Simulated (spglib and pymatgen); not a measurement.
# NaGdO2 in I4₁/amd

```cif
data_Gd4Na4O8
_chemical_formula_sum 'Na4 Gd4 O8'
_space_group_name_H-M_alt 'I41/amd :1'
_space_group_IT_number 141
_space_group_name_Hall 'I 4bw 2bw -1bw'
_cell_length_a 4.65330
_cell_length_b 4.65330
_cell_length_c 10.45960
_cell_angle_alpha 90.000
_cell_angle_beta 90.000
_cell_angle_gamma 90.000
loop_
_atom_site_label
_atom_site_type_symbol
_atom_site_symmetry_multiplicity
_atom_site_Wyckoff_symbol
_atom_site_fract_x
_atom_site_fract_y
_atom_site_fract_z
_atom_site_occupancy
Na1 Na 4 a 0.00000 0.00000 0.00000 1
Gd1 Gd 4 b 0.00000 0.00000 0.50000 1
O1 O 8 e 0.00000 0.00000 0.27764 1
```

Problem. What layers does a cut along (001) meet, and what is the surface unit cell?

Solution. Surface mesh 4.653 Å × 4.653 Å, angle 90.0°, area 21.65 Å². The stacking repeats (up to a lateral shift) every 5.230 Å. Layers (atoms within 0.1 Å grouped), per mesh:

| layer | height (Å) | atoms | formal charge | gap to next (Å) |
|---|---|---|---|---|
| 1 | 0.00 | O | -2 | 0.29 |
| 2 | 0.29 | Gd Na | +4 | 0.29 |
| 3 | 0.58 | O | -2 | 2.04 |
| 4 | 2.61 | O | -2 | 0.29 |
| 5 | 2.90 | Gd Na | +4 | 0.29 |
| 6 | 3.19 | O | -2 | 2.04 |

With formal charges Na +1, Gd +3, O -2: the layers are charged, but a repeat unit that starts at layer 1 has no dipole, Tasker type II (non-polar for that cut).

Structure: Materials Project mp-5088, relaxed with DFT. Worked out with spglib and pymatgen to 0.01 Å.
